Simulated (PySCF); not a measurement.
Gas-phase reaction: Ti(OH)₄ + 3 O₂ ⇌ TiO₂ + 4 HO₂

Energies from PySCF, thermal terms from the rigid-rotor harmonic-oscillator model, ideal gas at 1 bar. † marks an energy on the PBE0/def2-TZVP geometry and frequencies; other levels use their own. MP2 freezes the core. Open shells (unrestricted): O₂ (multiplicity 3), HO₂ (multiplicity 2); the rest are closed-shell singlets. B3LYP is the form with VWN-RPA correlation. Ti(OH)₄: computed as isolated molecules; such fragments, hydroxides, amides, oligomers or adducts are transient or little studied in the gas. MP2 isn't extrapolated to the basis-set limit; its ΔH°(298 K) is 1107.4 kJ in def2-SVP and 1067.7 kJ in def2-TZVPP. The harmonic model lacks anharmonicity and excited electronic states, which grow with temperature; levels with a mode under 35 cm⁻¹ are left out.

| level | ΔE electronic, kJ | ΔH°(298 K), kJ | ΔS°(298 K), J/K | ΔG°(2500 K), kJ |
|---|---|---|---|---|
| B3LYP/def2-TZVP† | 1017 | 1015 | 191 | 659 |
| BLYP/def2-TZVP† | 968 | 967 | 191 | 611 |
| HF/def2-TZVP† | 1159 | 1158 | 191 | 802 |
| M06-2X/def2-TZVP† | 1108 | 1107 | 191 | 751 |
| MP2/def2-SVP† | 1109 | 1107 | 191 | 752 |
| MP2/def2-TZVPP† | 1069 | 1068 | 191 | 712 |
| PBE/def2-TZVP† | 975 | 974 | 191 | 618 |
| PBE0/def2-QZVP† | 1025 | 1023 | 191 | 667 |
| PBE0/def2-SVP† | 1049 | 1048 | 191 | 692 |
| PBE0/def2-TZVP | 1029 | 1028 | 191 | 672 |
| r2SCAN/def2-TZVP† | 1053 | 1051 | 191 | 695 |
ΔH° is lowest at BLYP/def2-TZVP† and highest at HF/def2-TZVP†. No reference value is set beside these.
